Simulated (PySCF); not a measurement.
Gas-phase reaction: SnI4 + SnH2 = 2 SnI2 + H2

Method: PySCF energies (xtb for GFN2) plus ideal-gas RRHO corrections (1 bar). † marks an energy on the PBE0/def2-TZVP geometry and frequencies; other levels use their own. MP2 and CCSD(T) freeze the core. All species are closed-shell singlets. I, Sn: scalar-relativistic def2 core potential, no spin-orbit coupling. SnH2: computed as isolated molecules; such fragments, hydroxides, amides, oligomers or adducts are transient or little studied in the gas. MP2 isn't extrapolated to the basis-set limit; its ΔH°(298 K) is -117.4 kJ in def2-SVP and -136.0 kJ in def2-TZVPP. CCSD(T) isn't extrapolated to the basis-set limit. The harmonic model lacks anharmonicity and excited electronic states, which grow with temperature; levels with a mode under 35 cm⁻¹ are left out. Soft modes under 120 cm⁻¹ make the harmonic entropy rough for SnI4, SnI2.

```json
[
 {"level": "CCSD(T)/def2-SVP†", "ΔE electronic, kJ": "-124", "ΔH°(298 K), kJ": "-122", "ΔS°(298 K), J/K": "143", "ΔG°(1600 K), kJ": "-343"},
 {"level": "GFN2-xTB", "ΔE electronic, kJ": "-295", "ΔH°(298 K), kJ": "-293", "ΔS°(298 K), J/K": "133", "ΔG°(1600 K), kJ": "-496"},
 {"level": "MP2/def2-SVP†", "ΔE electronic, kJ": "-119", "ΔH°(298 K), kJ": "-117", "ΔS°(298 K), J/K": "143", "ΔG°(1600 K), kJ": "-338"},
 {"level": "MP2/def2-TZVPP†", "ΔE electronic, kJ": "-138", "ΔH°(298 K), kJ": "-136", "ΔS°(298 K), J/K": "143", "ΔG°(1600 K), kJ": "-357"},
 {"level": "PBE/def2-TZVP†", "ΔE electronic, kJ": "-175", "ΔH°(298 K), kJ": "-173", "ΔS°(298 K), J/K": "143", "ΔG°(1600 K), kJ": "-394"},
 {"level": "PBE0/def2-SVP†", "ΔE electronic, kJ": "-149", "ΔH°(298 K), kJ": "-147", "ΔS°(298 K), J/K": "143", "ΔG°(1600 K), kJ": "-368"},
 {"level": "LDA/def2-TZVP†", "ΔE electronic, kJ": "-140", "ΔH°(298 K), kJ": "-138", "ΔS°(298 K), J/K": "143", "ΔG°(1600 K), kJ": "-359"}
]
```
ΔH° is lowest at GFN2-xTB and highest at MP2/def2-SVP†. No reference value is set beside these.
